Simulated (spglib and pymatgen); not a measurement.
The cell below is in an arbitrary setting: basis, origin, orientation and order of atoms are not standard.

```cif
data_EuGa2
_chemical_formula_sum 'Eu1 Ga2'
_space_group_name_H-M_alt 'P 1'
_space_group_IT_number 1
_cell_length_a 6.24203
_cell_length_b 6.24203
_cell_length_c 4.55334
_cell_angle_alpha 136.841
_cell_angle_beta 43.159
_cell_angle_gamma 107.348
loop_
_space_group_symop_operation_xyz
  'x, y, z'
loop_
_atom_site_label
_atom_site_type_symbol
_atom_site_fract_x
_atom_site_fract_y
_atom_site_fract_z
_atom_site_occupancy
Eu1 Eu 0.46690 0.36031 0.20013 1
Ga1 Ga 0.80024 0.69364 0.70013 1
Ga2 Ga 0.13357 0.02697 0.70013 1
```

Question: Reduce this cell to its standard setting and name the space group.

Answer: Hexagonal, point group 6/mmm, Pearson symbol hP3; the primitive cell holds 3 atoms. Sites, in one of the equivalent choices of origin:

Space group P6/mmm (No. 191); a = 4.270 Å, b = 4.270 Å, c = 4.553 Å, α = 90.00°, β = 90.00°, γ = 120.00°

| atom | site | symmetry | x | y | z |
|---|---|---|---|---|---|
| Eu | 1a | 6/mmm | 0.0000 | 0.0000 | 0.0000 |
| Ga | 2d | -6m2 | 0.3333 | 0.6667 | 0.5000 |

The structure is the DFT-relaxed one (GGA, GGA+U or r2SCAN) of Materials Project entry mp-21168. By spglib and pymatgen, symprec 0.01 Å.
